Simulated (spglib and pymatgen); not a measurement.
**DyAl$_{3}$ in Pm-3m**

Space group Pm-3m (No. 221); a = b = c = 4.2285 Å, α = β = γ = 90.00°

```json
[
 {"atom": "Dy", "site": "1a", "symmetry": "m-3m", "x": "0.0000", "y": "0.0000", "z": "0.0000"},
 {"atom": "Al", "site": "3c", "symmetry": "4/mm.m", "x": "0.0000", "y": "0.5000", "z": "0.5000"}
]
```

All Dy atoms are moved by 0.15 Å along [110], the rest is kept.

Q: Give the symmetry of the changed crystal and its independent sites.

A: Orthorhombic, point group mm2 (order 4, from 48), Pearson symbol oS8. (No energy is implied.) Sites in one of the equivalent settings:

Space group Amm2 (No. 38); a = 4.2285 Å, b = c = 5.9801 Å, α = β = γ = 90.00°

```csv
atom,site,symmetry,x,y,z
Dy,2a,mm2,0.0000,0.0000,0.0251
Al,4e,m..,0.5000,0.2500,0.2500
Al,2a,mm2,0.0000,0.0000,0.5000
```

The structure is the DFT-relaxed one (GGA, GGA+U or r2SCAN) of Materials Project entry mp-567589. By spglib and pymatgen, symprec 0.01 Å.
